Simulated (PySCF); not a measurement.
Gas-phase reaction: SnI4 + 4 HI → SnH4 + 4 I2

Method: PySCF energies (xtb for GFN2) plus ideal-gas RRHO corrections (1 bar). † marks an energy on the PBE0/def2-TZVP geometry and frequencies; other levels use their own. All species are closed-shell singlets. I, Sn: scalar-relativistic def2 core potential, no spin-orbit coupling. The harmonic model lacks anharmonicity and excited electronic states, which grow with temperature; levels with a mode under 35 cm⁻¹ are left out. Soft modes under 120 cm⁻¹ make the harmonic entropy rough for SnI4.

ΔH° and ΔS° at 298 K: BLYP/def2-TZVP† 373 kJ, -5 J/K; GFN2-xTB 416 kJ, -14 J/K; HF/def2-TZVP† 439 kJ, -5 J/K; ωB97M-V/def2-TZVP† 426 kJ, -5 J/K; ωB97X-V/def2-TZVP† 426 kJ, -5 J/K.

Question: With the heat capacities included, give log10 K (1 bar) at 500, 800, 1000, 1600, 2500 K from BLYP/def2-TZVP†, GFN2-xTB, HF/def2-TZVP†, ωB97M-V/def2-TZVP†, ωB97X-V/def2-TZVP†.

Answer: 
| T (K) | BLYP/def2-TZVP† | GFN2-xTB | HF/def2-TZVP† | ωB97M-V/def2-TZVP† | ωB97X-V/def2-TZVP† |
|---|---|---|---|---|---|
| 500 | -39.3 | -44.3 | -46.2 | -44.8 | -44.8 |
| 800 | -24.9 | -28.1 | -29.2 | -28.3 | -28.3 |
| 1000 | -20.1 | -22.8 | -23.5 | -22.8 | -22.8 |
| 1600 | -12.9 | -14.7 | -15.0 | -14.6 | -14.6 |
| 2500 | -8.5 | -9.9 | -9.9 | -9.6 | -9.6 |
